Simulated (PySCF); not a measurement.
Gas-phase reaction: N2H2 + SiH3 → H2SiNH + NH2

Method: PySCF energies (xtb for GFN2) plus ideal-gas RRHO corrections (1 bar). † marks an energy on the PBE0/def2-TZVP geometry and frequencies; other levels use their own. CCSD(T) freezes the core. Open shells (unrestricted): SiH3 (multiplicity 2), NH2 (multiplicity 2); the rest are closed-shell singlets. GFN2 has no spin-polarisation term. B3LYP is the form with VWN-RPA correlation. H2SiNH: computed as isolated molecules; such fragments, hydroxides, amides, oligomers or adducts are transient or little studied in the gas. CCSD(T) isn't extrapolated to the basis-set limit; its ΔH°(298 K) is -2.2 kJ in def2-SVP and -40.3 kJ in def2-TZVPP. The harmonic model lacks anharmonicity and excited electronic states, which grow with temperature; levels with a mode under 35 cm⁻¹ are left out. Warning, large T1 diagnostic: H2SiNH (CCSD(T)/def2-SVP†).

ΔH° and ΔS° at 298 K: B3LYP/def2-TZVP† -40 kJ, 5 J/K; CCSD(T)/def2-SVP† -2 kJ, 5 J/K; GFN2-xTB -83 kJ, 5 J/K.

**Question.** With the heat capacities included, give log10 K (1 bar) at 500, 600, 1200, 2000, 2500 K from B3LYP/def2-TZVP†, CCSD(T)/def2-SVP†, GFN2-xTB.

**Answer.** 
| T (K) | B3LYP/def2-TZVP† | CCSD(T)/def2-SVP† | GFN2-xTB |
|---|---|---|---|
| 500 | 4.5 | 0.6 | 9.0 |
| 600 | 3.9 | 0.6 | 7.6 |
| 1200 | 2.3 | 0.7 | 4.1 |
| 2000 | 1.7 | 0.7 | 2.7 |
| 2500 | 1.5 | 0.7 | 2.3 |
